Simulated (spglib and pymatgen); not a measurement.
## Ca$_{5}$(Si$_{2}$Au$_{3}$)$_{2}$: one structure

```cif
data_Au24Ca20Si16
_chemical_formula_sum 'Ca20 Si16 Au24'
_space_group_name_H-M_alt 'Cm'
_space_group_IT_number 8
_space_group_name_Hall 'C -2y'
_cell_length_a 10.52977
_cell_length_b 4.45799
_cell_length_c 26.52219
_cell_angle_alpha 90.000
_cell_angle_beta 97.379
_cell_angle_gamma 90.000
loop_
_space_group_symop_operation_xyz
  'x, y, z'
  'x, -y, z'
  'x+1/2, y+1/2, z'
  'x+1/2, -y+1/2, z'
loop_
_atom_site_label
_atom_site_type_symbol
_atom_site_symmetry_multiplicity
_atom_site_Wyckoff_symbol
_atom_site_fract_x
_atom_site_fract_y
_atom_site_fract_z
_atom_site_occupancy
Ca1 Ca 2 a 0.47210 0.50000 0.15310 1
Ca2 Ca 2 a 0.17790 0.00000 0.56000 1
Ca3 Ca 2 a 0.07960 0.50000 0.35770 1
Ca4 Ca 2 a 0.37400 0.00000 0.95580 1
Ca5 Ca 2 a 0.27770 0.50000 0.75800 1
Ca6 Ca 2 a 0.22310 0.00000 0.07470 1
Ca7 Ca 2 a 0.42870 0.00000 0.47780 1
Ca8 Ca 2 a 0.32770 0.50000 0.27880 1
Ca9 Ca 2 a 0.12450 0.50000 0.87240 1
Ca10 Ca 2 a 0.02300 0.00000 0.67440 1
Si1 Si 2 a 0.16530 0.50000 0.98940 1
Si2 Si 2 a 0.07160 0.00000 0.79520 1
Si3 Si 2 a 0.47150 0.00000 0.59820 1
Si4 Si 2 a 0.37490 0.50000 0.40200 1
Si5 Si 2 a 0.26130 0.00000 0.19520 1
Si6 Si 2 a 0.42770 0.50000 0.86640 1
Si7 Si 2 a 0.32700 0.00000 0.66850 1
Si8 Si 2 a 0.22890 0.50000 0.47140 1
Au1 Au 2 a 0.13080 0.00000 0.27300 1
Au2 Au 2 a 0.02960 0.50000 0.06720 1
Au3 Au 2 a 0.31100 0.00000 0.84060 1
Au4 Au 2 a 0.20920 0.50000 0.64410 1
Au5 Au 2 a 0.11180 0.00000 0.44640 1
Au6 Au 2 a 0.48580 0.00000 0.23630 1
Au7 Au 2 a 0.38620 0.50000 0.03460 1
Au8 Au 2 a 0.08230 0.00000 0.95190 1
Au9 Au 2 a 0.48780 0.00000 0.75390 1
Au10 Au 2 a 0.38760 0.50000 0.55690 1
Au11 Au 2 a 0.29850 0.00000 0.36540 1
Au12 Au 2 a 0.19040 0.50000 0.16340 1
```

**Question.** Compute the powder pattern for Cu Kα1 radiation (λ = 1.54056 Å).

**Answer.** Simulated powder pattern, Cu Kα1, λ = 1.54056 Å (kinematic, ideal powder, no thermal factors, no anomalous dispersion; the 30 strongest lines at most, above 1 %, up to 2θ = 90°):

```json
[
 {"2θ (°)": "3.36", "d (Å)": "26.303", "I/Imax (%)": "68", "hkl": "(001)"},
 {"2θ (°)": "16.84", "d (Å)": "5.261", "I/Imax (%)": "8.9", "hkl": "(005)"},
 {"2θ (°)": "16.87", "d (Å)": "5.252", "I/Imax (%)": "15", "hkl": "(-2 0 1)"},
 {"2θ (°)": "23.03", "d (Å)": "3.859", "I/Imax (%)": "100", "hkl": "(112)"},
 {"2θ (°)": "23.05", "d (Å)": "3.855", "I/Imax (%)": "46", "hkl": "(204)"},
 {"2θ (°)": "24.76", "d (Å)": "3.592", "I/Imax (%)": "63", "hkl": "(-2 0 6)"},
 {"2θ (°)": "33.11", "d (Å)": "2.703", "I/Imax (%)": "31", "hkl": "(117)"},
 {"2θ (°)": "34.06", "d (Å)": "2.630", "I/Imax (%)": "79", "hkl": "(-1 1 8)+(0 0 10)"},
 {"2θ (°)": "34.08", "d (Å)": "2.628", "I/Imax (%)": "96", "hkl": "(-3 1 4)"},
 {"2θ (°)": "34.12", "d (Å)": "2.626", "I/Imax (%)": "24", "hkl": "(-4 0 2)"},
 {"2θ (°)": "39.35", "d (Å)": "2.288", "I/Imax (%)": "17", "hkl": "(-2 0 11)"},
 {"2θ (°)": "39.38", "d (Å)": "2.286", "I/Imax (%)": "14", "hkl": "(-4 0 7)"},
 {"2θ (°)": "40.43", "d (Å)": "2.229", "I/Imax (%)": "51", "hkl": "(020)"},
 {"2θ (°)": "40.48", "d (Å)": "2.227", "I/Imax (%)": "82", "hkl": "(316)"},
 {"2θ (°)": "47.05", "d (Å)": "1.930", "I/Imax (%)": "15", "hkl": "(224)"},
 {"2θ (°)": "47.99", "d (Å)": "1.894", "I/Imax (%)": "23", "hkl": "(-2 2 6)"},
 {"2θ (°)": "48.00", "d (Å)": "1.894", "I/Imax (%)": "19", "hkl": "(1 1 12)"},
 {"2θ (°)": "48.07", "d (Å)": "1.891", "I/Imax (%)": "25", "hkl": "(510)"},
 {"2θ (°)": "49.16", "d (Å)": "1.852", "I/Imax (%)": "15", "hkl": "(-1 1 13)"},
 {"2θ (°)": "53.87", "d (Å)": "1.701", "I/Imax (%)": "18", "hkl": "(0 2 10)"},
 {"2θ (°)": "53.91", "d (Å)": "1.699", "I/Imax (%)": "13", "hkl": "(-4 2 2)"},
 {"2θ (°)": "53.98", "d (Å)": "1.697", "I/Imax (%)": "12", "hkl": "(602)"},
 {"2θ (°)": "56.48", "d (Å)": "1.628", "I/Imax (%)": "11", "hkl": "(-5 1 10)"},
 {"2θ (°)": "57.69", "d (Å)": "1.597", "I/Imax (%)": "11", "hkl": "(-2 2 11)"},
 {"2θ (°)": "57.72", "d (Å)": "1.596", "I/Imax (%)": "9.0", "hkl": "(-4 2 7)"},
 {"2θ (°)": "65.49", "d (Å)": "1.424", "I/Imax (%)": "9.9", "hkl": "(1 1 17)"},
 {"2θ (°)": "69.48", "d (Å)": "1.352", "I/Imax (%)": "12", "hkl": "(-3 3 4)"},
 {"2θ (°)": "69.56", "d (Å)": "1.350", "I/Imax (%)": "11", "hkl": "(622)"},
 {"2θ (°)": "73.44", "d (Å)": "1.288", "I/Imax (%)": "8.9", "hkl": "(-7 1 11)"},
 {"2θ (°)": "73.56", "d (Å)": "1.286", "I/Imax (%)": "14", "hkl": "(336)"}
]
```

The structure is the DFT-relaxed one (GGA, GGA+U or r2SCAN) of Materials Project entry mp-1227364. (spglib and pymatgen; tolerance 0.01 Å.)
